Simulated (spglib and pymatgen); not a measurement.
An unreduced description of a crystal follows.

```yaml
crystal:
  lattice:
    - [9.28834, 0.00000, -9.76909]
    - [9.28834, 0.00000, 0.00000]
    - [4.64417, -4.70825, 4.88454]
  atoms:
    - { symbol: Co, position: [0.35696, 0.22846, 0.35562] }
    - { symbol: Co, position: [0.08696, 0.37977, 0.59300] }
    - { symbol: Co, position: [0.84958, 0.85453, 0.11824] }
    - { symbol: Co, position: [0.57958, 0.00584, 0.35562] }
    - { symbol: In, position: [0.96827, 0.11715, 0.35562] }
    - { symbol: In, position: [0.46827, 0.61715, 0.35562] }
    - { symbol: Tm, position: [0.78232, 0.60569, 0.35562] }
    - { symbol: Tm, position: [0.02425, 0.27448, 0.92900] }
    - { symbol: Tm, position: [0.65598, 0.53038, 0.73104] }
    - { symbol: Tm, position: [0.91229, 0.95982, 0.78224] }
    - { symbol: Tm, position: [0.28056, 0.28122, 0.98020] }
    - { symbol: Tm, position: [0.65598, 0.95308, 0.73104] }
    - { symbol: Tm, position: [0.78232, 0.00051, 0.35562] }
    - { symbol: Tm, position: [0.48567, 0.81306, 0.92900] }
    - { symbol: Tm, position: [0.15422, 0.62861, 0.35562] }
    - { symbol: Tm, position: [0.15422, 0.23379, 0.35562] }
    - { symbol: Tm, position: [0.28056, 0.70392, 0.98020] }
    - { symbol: Tm, position: [0.45087, 0.42124, 0.78224] }
```

### Question
Find the space group, the conventional cell and the occupied Wyckoff positions.

### Answer
Orthorhombic, point group mmm, Pearson symbol oI36; the primitive cell holds 18 atoms. Sites, in one of the equivalent choices of origin:

Space group Immm (No. 71); a = 9.2883 Å, b = 9.4165 Å, c = 9.7691 Å, α = β = γ = 90.00°

```csv
atom,site,symmetry,x,y,z
Tm,8l,m..,0.0000,0.2867,0.2307
Tm,8n,..m,0.2886,0.3123,0.0000
Tm,8m,.m.,0.1974,0.0000,0.1860
In,2b,mmm,0.5000,0.0000,0.0000
In,2d,mmm,0.0000,0.5000,0.0000
Co,4g,m2m,0.0000,0.1187,0.0000
Co,4i,mm2,0.0000,0.0000,0.3887
```

Structure: Materials Project mp-1208240, relaxed with DFT. By spglib and pymatgen, symprec 0.01 Å.
